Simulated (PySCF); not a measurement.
Gas-phase reaction: Ge3H8 + 3 H2 + C3H4 (allene) → 3 CH3GeH3

Computed with PySCF and rigid-rotor harmonic-oscillator thermochemistry at 1 bar. † marks an energy on the PBE0/def2-TZVP geometry and frequencies; other levels use their own. MP2 and CCSD(T) freeze the core. 6-31G* has spherical d functions here. All species are closed-shell singlets. B3LYP is the form with VWN-RPA correlation. Ge: all electrons, no relativistic terms. MP2 isn't extrapolated to the basis-set limit. CCSD(T) isn't extrapolated to the basis-set limit.

CCSD(T)/def2-SVP† gives ΔH°(298 K) = -305 kJ.

What do HF/6-31G*, MP2/def2-SVP†, B3LYP/6-31G* give?

HF/6-31G*: -326 kJ; MP2/def2-SVP†: -321 kJ; B3LYP/6-31G*: -277 kJ. For scale, ΔH°(298 K) is -305 kJ at this level, -297 kJ at ωB97M-V/def2-TZVP†, and runs from -331 to -230 kJ over the 18 levels computed.
